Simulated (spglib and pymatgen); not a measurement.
# La4Co2Sn5 structure problem

An unreduced description of a crystal follows.

```xyz
11
Lattice="4.0176 7.8336 2.1985 -1.3901 4.9557 -13.3792 -6.4447 -3.9737 -8.1962" Properties=species:S:1:pos:R:3 pbc="T T T"
Co    -1.4681     4.9210    -9.7828
Co    -2.6495     1.5515    -6.0099
La    -3.9355     2.4427   -11.0094
La    -4.3513     3.7497   -14.6610
La     0.2337     2.7228    -1.1317
La    -0.1821     4.0298    -4.7833
Sn    -2.0588     3.2363    -7.8964
Sn    -5.7787     4.5854   -19.9037
Sn     0.2710     6.8429    -9.2682
Sn    -2.3977     5.0408   -12.3493
Sn    -3.1101     6.3875   -16.8227
```

Problem. Find the space group, the conventional cell and the occupied Wyckoff positions.

Solution. Monoclinic, point group 2/m, Pearson symbol mS22; the primitive cell holds 11 atoms. Sites, in one of the equivalent choices of origin:

Space group C2/m (No. 12); a = 14.335 Å, b = 4.643 Å, c = 11.158 Å, α = 90.00°, β = 128.20°, γ = 90.00°

```tsv
atom	site	symmetry	x	y	z
La	4i	m	0.0626	0.0000	0.7223
La	4i	m	0.1685	0.5000	0.2842
Co	4i	m	0.2272	0.0000	0.1407
Sn	4i	m	0.3464	0.0000	0.0221
Sn	4i	m	0.3733	0.0000	0.4420
Sn	2a	2/m	0.0000	0.0000	0.0000
```

Structure: Materials Project mp-1206347, relaxed with DFT. By spglib and pymatgen, symprec 0.01 Å.
